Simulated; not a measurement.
Input and output of a self-consistent single point for SrMg₆Ni (P1, 8 atoms in the cell) (unnamed code)

Method: PBEsol, harder PAW files (source: dft) made with PBE (plane waves; the unnamed code).

Input as run:

Input for the unnamed code:
```yaml
# SrMg6Ni
crystal:
  lattice:
    - [4.966140, 0.000000, 0.000000]
    - [0.000000, 3.017555, 6.589810]
    - [0.000000, -3.017555, 6.589810]
  atoms:
    - { symbol: Sr, position: [0.501664, 0.701669, 0.696031] }
    - { symbol: Mg, position: [0.498295, 0.690755, 0.194283] }
    - { symbol: Mg, position: [0.498781, 0.198197, 0.688900] }
    - { symbol: Mg, position: [0.000233, 0.835956, 0.315725] }
    - { symbol: Mg, position: [0.003271, 0.312027, 0.844497] }
    - { symbol: Mg, position: [0.001620, 0.296906, 0.287603] }
    - { symbol: Mg, position: [0.002471, 0.862615, 0.872375] }
    - { symbol: Ni, position: [0.493665, 0.101864, 0.100576] }
basis:
  ecutwfc: 67.6 Ry
kpoints:
  mp_grid: { grid: [5, 4, 4] }
hamiltonian:
  xc: pbesol
  pseudopotentials: { kind: paw, source: dft }
scf:
  occupations: { method: gaussian, width: 0.02 Ry }
output:
  forces: true
  eigenvalues: true
  stress: true
```

The program printed (abridged):

```
WARN basis.ecutwfc = 919.7448551143943 eV is below the records' recommended cutoff, and the density's cutoff is lower with it unless basis.ecutrho_ratio is …
WARN dft: RAYON_NUM_THREADS=1 ignored (pool sized by the plan → 1); use --threads N
Pseudopotentials: kind: paw
Pseudopotential: Sr, paw, valence charge 10
Pseudopotential: Mg, paw, valence charge 10
Pseudopotential: Ni, paw, valence charge 18
Crystal: 8 atoms, lattice volume = 197.505 Å³
Basis set: ecut = 919.7448551143943 eV, 12511 PW (Γ), exchange–correlation on 100×144×144 points (8 copies of the dense FFT grid, shifted against one another)
Bands: 53, of which v1, the nominal top of the filled ones, is band 44 counted from 1 (43 counted from 0)
Symmetry: 1 space group operations
Space group: P1 (ITA 1), of the structure as read, at distance tolerance 5.8e-5 Å
k-points: 42 of 80 (time reversal used)
PAW frozen core: Sr, regenerated for the run's functional, and the local potential with it
PAW frozen core: Mg, regenerated for the run's functional, and the local potential with it
PAW frozen core: Ni, regenerated for the run's functional, and the local potential with it
Initial density: superposition of atomic densities (chi_scale 0.1, normalization cell, long waves kept (reshape's long-wave potential 0.03 eV rms))
Initial wavefunctions: pseudopotential atomic-orbital guess
Eigensolver: davidson
Functional: x = pbesol(κ = 0.804, μ = 0.12345679012345678), c = pbesol(β = 0.046)
SCF iter   1: F=—  HF=-20772.072905 eV  |F-HF|=—  |Δ(HF+E_count)|=         —  Δρ=1.71e-1  dr2=7.17e1  ethr=3.10e-3  ⟨swp⟩=10.1  Hψ=9865  notcnv=0
all-band conjugate gradients solve this SCF's bands
preconditioner: auto → Kerker (q_TF=auto, 2.384 Å⁻¹)
SCF iter   2: F=—  HF=-20770.171270 eV  |F-HF|=—  |Δ(HF+E_count)|=    1.90e0  Δρ=7.60e-2  dr2=1.34e1  ethr=3.10e-3  ⟨swp⟩=2.3  Hψ=3126  notcnv=0  defer=40
SCF iter   3: F=—  HF=-20769.546034 eV  |F-HF|=—  |Δ(HF+E_count)|=   6.25e-1  Δρ=2.06e-2  dr2=1.10e0  ethr=3.10e-3  ⟨swp⟩=2.1  Hψ=2840  notcnv=0  defer=40
SCF iter   4: F=—  HF=-20769.477655 eV  |F-HF|=—  |Δ(HF+E_count)|=   6.84e-2  Δρ=7.86e-3  dr2=1.92e-1  ethr=1.25e-3  ⟨swp⟩=1.0  Hψ=2564  notcnv=0  defer=43
SCF iter   5: F=—  HF=-20769.464670 eV  |F-HF|=—  |Δ(HF+E_count)|=   1.30e-2  Δρ=2.32e-3  dr2=2.20e-2  ethr=2.18e-4  ⟨swp⟩=1.2  Hψ=2179  notcnv=0  defer=43
SCF iter   6: F=—  HF=-20769.463242 eV  |F-HF|=—  |Δ(HF+E_count)|=   1.43e-3  Δρ=8.59e-4  dr2=2.91e-3  ethr=2.50e-5  ⟨swp⟩=1.1  Hψ=2185  notcnv=0  defer=43
SCF iter   7: F=—  HF=-20769.463019 eV  |F-HF|=—  |Δ(HF+E_count)|=   2.23e-4  Δρ=3.38e-4  dr2=3.10e-4  ethr=3.31e-6  ⟨swp⟩=1.7  Hψ=2239  notcnv=0  defer=43
SCF iter   8: F=—  HF=-20769.463004 eV  |F-HF|=—  |Δ(HF+E_count)|=   1.50e-5  Δρ=1.01e-4  dr2=2.83e-5  ethr=3.52e-7  ⟨swp⟩=2.0  Hψ=2465  notcnv=0  defer=43
SCF iter   9: F=—  HF=-20769.462843 eV  |F-HF|=—  |Δ(HF+E_count)|=   1.61e-4  Δρ=5.02e-5  dr2=7.85e-6  ethr=3.22e-8  ⟨swp⟩=2.0  Hψ=2479  notcnv=0  defer=46
SCF iter  10: F=—  HF=-20769.462842 eV  |F-HF|=—  |Δ(HF+E_count)|=   5.33e-7  Δρ=7.54e-6  dr2=1.23e-7  ethr=8.93e-9  ⟨swp⟩=1.6  Hψ=2314  notcnv=0  defer=46
SCF iter  11: F=-20769.462842 eV  HF=-20769.462842 eV  |F-HF|=4.31e-9  |Δ(HF+E_count)|=  1.82e-10  Δρ=1.65e-6  dr2=4.98e-9  ethr=1.14e-10  ⟨swp⟩=14.0  Hψ=11052  notcnv=0
SCF 1 converged in 11 iterations: F = -20769.462842 eV  dr2 = 4.98e-9
SCF converged after 11 iterations
Free energy (F): -20769.462842 eV
Harris-Foulkes:  -20769.462842 eV  (|F-HF|=4.31e-9)
Internal energy: -20769.257332 eV  (E = F + TS)
E sigma→0 (E₀):  -20769.360087 eV
Entropy (-TS):   -0.205510 eV (-25.689 meV/atom)
Fermi energy:    6.035645 eV
--- Per-component energies (eV) ---
  E_band       = -2708.008480
  E_kinetic    = 2099.918504
  E_local      = -16133.158359  (includes V_loc(G=0)·N_el)
  E_nonlocal   = 118.278965
  E_hartree    = 6096.996222
  E_xc         = -682.881310
  E_vxc        = -818.603262  (∫ρ·V_xc dr)
  E_paw        = -5554.273530  (= ΣΔE_a)
  E_vpaw       = -168.430721  (= ΣTr[D̂ρ^β])
  E_aug_tail   = -0.000893  (compensation charges beyond the density's cutoff)
  E_ewald      = -6714.821355
  E_core_change = 0.684423  (= ΣΔE_core)
  E_smearing   = -0.205510  (= −TS)
  E_closure    = -0.000000  (closes the sum)
  Σ components = -20769.462842   (vs F -20769.462842, Δ=0.00e0)
--- Forces (eV/Å), atoms counted from 1 ---
  atom   1  Sr    -0.00972621    -0.00695436    -0.03920384
  atom   2  Mg     0.04569964    -0.00041518     0.00485381
  atom   3  Mg     0.05709459    -0.01919676    -0.01039716
  atom   4  Mg    -0.01726702     0.02064746     0.11386480
  atom   5  Mg    -0.06212793     0.00436778     0.06505975
  atom   6  Mg     0.00978861    -0.11097066    -0.04537173
  atom   7  Mg    -0.05056176     0.12681594    -0.05190580
  atom   8  Ni     0.02710067    -0.01429437    -0.03688641
  max |Σ_I F_I| component: 1.34e-5 eV/Å
--- Stress (GPa, compression-positive) ---
       -1.143098       0.012148      -0.020433
        0.012148      -1.518025      -0.153321
       -0.020433      -0.153321      -0.440946
  P = ⅓ Tr σ = -1.0340 GPa (-10.340 kbar)
  The stress holds the Pulay correction. Without it, at fixed plane waves, as pw.x and ABINIT print it: P = -1.0385 GPa
--- Band table (eV; the first three rows and the last of 42) ---
  k-point 0: bands = ["-96.0505", "-69.8781", "-69.5535", "-69.4266", "-69.4155", "-69.4026", "-69.3934", "-56.6300", "-56.6265", "-56.5760", "-36.8289", "-36.8243", "-36.8140", "-36.5183", "-36.5017", "-36.4875", "-36.3918", "-36.3864", "-36.3800", [...]
  k-point 1: bands = ["-96.0505", "-69.8781", "-69.5535", "-69.4265", "-69.4154", "-69.4026", "-69.3934", "-56.6300", "-56.6265", "-56.5760", "-36.8289", "-36.8243", "-36.8140", "-36.5183", "-36.5016", "-36.4876", "-36.3887", "-36.3858", "-36.3799", [...]
  k-point 2: bands = ["-96.0505", "-69.8781", "-69.5535", "-69.4265", "-69.4154", "-69.4026", "-69.3934", "-56.6300", "-56.6265", "-56.5760", "-36.8289", "-36.8243", "-36.8139", "-36.5182", "-36.5016", "-36.4877", "-36.3854", "-36.3850", "-36.3799", [...]
  k-point 41: bands = ["-96.0505", "-69.8781", "-69.5535", "-69.4265", "-69.4154", "-69.4026", "-69.3934", "-56.6300", "-56.6265", "-56.5760", "-36.8289", "-36.8244", "-36.8140", "-36.5184", "-36.5015", "-36.4878", "-36.3912", "-36.3873", [...]
```

The run converged in 11 iterations.

The starting cell comes from a database of computed structures (which also holds hypothetical and non-ambient phases and stackings), without a prior relaxation at this level. Its atoms were displaced at random from the sites of space group no. 38. Spin polarisation is off. The unnamed code's pressure includes its estimate of the finite-basis (Pulay) stress. The cutoff lies below the one recommended for these files.

Cost on one core of a shared machine: roughly 2 min.
